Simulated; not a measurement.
This concerns the energy of the reaction as written. Reaction: 4 cell B → cell A. Negative: the products are lower in energy.

Cell A: a slab of composition Pt4Se8, 12 atoms, hexagonal cell of 3.73 Å (12.0 Å²), symmetry P-3m1, 17.4 Å thick under 16 Å of vacuum, in-plane vectors held at the given values, so it may be strained; planes from bottom to top: (Se | Pt | Se) × 4; a model cell; partly filled levels (a metallic host or states in the gap) with PBE; spin state with PBE: run without spin, k-point mesh 9×9×1.
```
CELL_PARAMETERS angstrom
      3.72780     0.00000     0.00000
     -1.86390     3.22837     0.00000
      0.00000     0.00000    33.65986
ATOMIC_POSITIONS crystal
  Pt 0.00000 0.00000 0.28089
  Se 0.33333 0.66667 0.31926
  Se 0.66667 0.33333 0.24147
  Pt 0.00000 0.00000 0.42729
  Se 0.33333 0.66667 0.46607
  Se 0.66667 0.33333 0.38852
  Pt 0.00000 0.00000 0.57271
  Se 0.33333 0.66667 0.61148
  Se 0.66667 0.33333 0.53393
  Pt 0.00000 0.00000 0.71911
  Se 0.33333 0.66667 0.75853
  Se 0.66667 0.33333 0.68074
```

Cell B: a sheet of composition PtSe2, 3 atoms, hexagonal cell of 3.71 Å (11.9 Å²), symmetry P-3m1, 2.6 Å thick under 16 Å of vacuum, in-plane vectors relaxed; planes from bottom to top: Se | Pt | Se; a model cell; spin state with PBE: run without spin, k-point mesh 12×12×1.
```yaml
crystal:
  lattice:
    - [3.70746, 0.00000, 0.00000]
    - [-1.85373, 3.21075, 0.00000]
    - [0.00000, 0.00000, 18.56596]
  atoms:
    - { symbol: Pt, position: [0.00000, 0.00000, 0.50000] }
    - { symbol: Se, position: [0.33333, 0.66667, 0.57134] }
    - { symbol: Se, position: [0.66667, 0.33333, 0.42866] }
```

Computed with an electronic-structure code (plane waves, PAW), the program's default PAW set, cutoff 420 eV, 500 eV for r2SCAN. The structures are at rest with PBE+D3(BJ), within the held lattices; other levels are single points on them. HSE06 runs on coarser k-point meshes, mended by the PBE difference between the two meshes. Neutral cells; Fermi-Dirac smearing of at most 0.05 eV in the solids, energies taken to zero width. The lattices are those relaxed with PBE+D3(BJ) or held as stated, so at other levels the solids can be strained, which adds to the spread. A dispersion term (D3(BJ), or D4 for r2SCAN) was computed beside these levels and is taken off wherever the name lacks it. No zero-point or thermal terms. The structures are the rest points that the relaxations reached, not proven lowest. Spin-orbit coupling is left out. No correction for cell size. Cell A has symmetry P-3m1 and got no random move, so less symmetric positions, which may lie lower, weren't tried. Cell B has symmetry P-3m1 and got no random move, so less symmetric positions, which may lie lower, weren't tried.

Task: What is the computed value (r2SCAN)?

Result: 0.14 eV, for 4 cell B → cell A.

Task: List the value at the remaining levels and say how far they part.

Result: 
| Functional | value (eV) | less r2SCAN |
|---|---|---|
| PBE | 0.31 | 0.17 |
| PBE+D3(BJ) | -1.37 | -1.51 |
| r2SCAN+D4 | -0.56 | -0.70 |
| HSE06 | 0.40 | 0.26 |

The levels span 1.77 eV, from PBE+D3(BJ) (-1.37) to HSE06 (0.40). They disagree on the sign.

The program is an electronic-structure code.
